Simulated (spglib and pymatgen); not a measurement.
Space group P-62m (No. 189); a = b = 5.9965 Å, c = 3.6818 Å, α = β = 90.00°, γ = 120.00°

| atom | site | symmetry | x | y | z |
|---|---|---|---|---|---|
| Mn | 3g | m2m | 0.3948 | 0.3948 | 0.5000 |
| P | 2c | -6.. | 0.3333 | 0.6667 | 0.0000 |
| P | 1b | -62m | 0.0000 | 0.0000 | 0.5000 |
| Rh | 3f | m2m | 0.0000 | 0.2650 | 0.0000 |

Task: Expand the sites to the full conventional cell.

Result: 9 atoms, in fractional coordinates:

| atom | x | y | z |
|---|---|---|---|
| Mn | 0.0000 | 0.6052 | 0.5000 |
| Mn | 0.3948 | 0.3948 | 0.5000 |
| Mn | 0.6052 | 0.0000 | 0.5000 |
| P | 0.3333 | 0.6667 | 0.0000 |
| P | 0.6667 | 0.3333 | 0.0000 |
| P | 0.0000 | 0.0000 | 0.5000 |
| Rh | 0.0000 | 0.2650 | 0.0000 |
| Rh | 0.2650 | 0.0000 | 0.0000 |
| Rh | 0.7350 | 0.7350 | 0.0000 |

Structure: Materials Project mp-1079405, relaxed with DFT. (spglib and pymatgen; tolerance 0.01 Å.)
